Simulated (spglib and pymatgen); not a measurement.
# BaGdCuSe3 in Cmcm

Space group Cmcm (No. 63); a = 4.216 Å, b = 14.128 Å, c = 10.773 Å, α = β = γ = 90.00°

```
atom  site  symmetry       x       y       z
----  ----  --------  ------  ------  ------
Ba      4c       m2m  0.0000  0.7488  0.2500
Gd      4a     2/m..  0.0000  0.0000  0.0000
Cu      4c       m2m  0.0000  0.4725  0.2500
Se      8f       m..  0.0000  0.3670  0.0659
Se      4c       m2m  0.0000  0.0716  0.2500
```

Task: Do the factor-group analysis of the Γ-point phonons.

Result: Point group mmm, 12 atoms in the primitive cell, 36 modes. Γ = 5Ag + 4B1g + B2g + 5B3g + 2Au + 7B1u + 7B2u + 5B3u. Acoustic: B1u + B2u + B3u. IR active: 6B1u + 6B2u + 4B3u. Raman active: 5Ag + 4B1g + B2g + 5B3g. Silent: 2Au. (Labels as in phonopy's character tables, standard setting.)

Task: Which tensor components does the point group allow?

Result: 
| Item | Value |
|---|---|
| Point group | mmm |
| Centre of inversion | yes |
| Chiral (Sohncke) group | no |
| Spontaneous polarisation | forbidden |
| Dielectric tensor | 3 independent; non-zero ε11, ε22, ε33 |
| Piezoelectric tensor | all zero |
| Elastic tensor | 9 independent; non-zero C11, C12, C13, C22, C23, C33, C44, C55, C66 |

(Cartesian frame: a along x, b in the xy plane; Voigt indices.)

Structure: Materials Project mp-20157, relaxed with DFT. (spglib and pymatgen; tolerance 0.01 Å.)
